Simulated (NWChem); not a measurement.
Species: C2H5ClGe; SMILES C=[C](Cl)[GeH3]

```xyz
9

C     -1.8172    -0.9486     0.0000
C     -0.5234    -0.6230     0.0000
Cl     0.7010    -1.8668     0.0000
Ge     0.1806     1.1981     0.0000
H     -2.5779    -0.1633     0.0000
H     -2.1539    -1.9897     0.0000
H     -1.0090     2.1731     0.0000
H      1.0442     1.4024    -1.2540
H      1.0442     1.4024     1.2540
```
Atoms are numbered in this order, from 1.

All runs: NWChem. The geometry was optimised at PBE0/def2-SVP. Total energies compare along this basis series because the functional is fixed.

```
level             basis functions  energy (Ha)  highest occupied level (eV)  orbital gap (eV)  dipole (D)
----------------  ---------------  -----------  ---------------------------  ----------------  ----------
TPSS/pcseg-1                   98   -2616.1328                        -6.53              5.12  (withheld)
TPSS/aug-pcseg-1              154   -2616.1377                        -6.51              5.04        1.42
TPSS/pcseg-2                  207   -2616.4910                        -6.51              5.03        1.38
TPSS/STO-3G                    42   -2586.5276                        -3.46              5.30        2.07
TPSS/def2-SVP                 103   -2615.9415                        -6.36              5.12        1.27
```

Some entries are withheld; supply them.


- TPSS/pcseg-1, dipole (D): 1.47
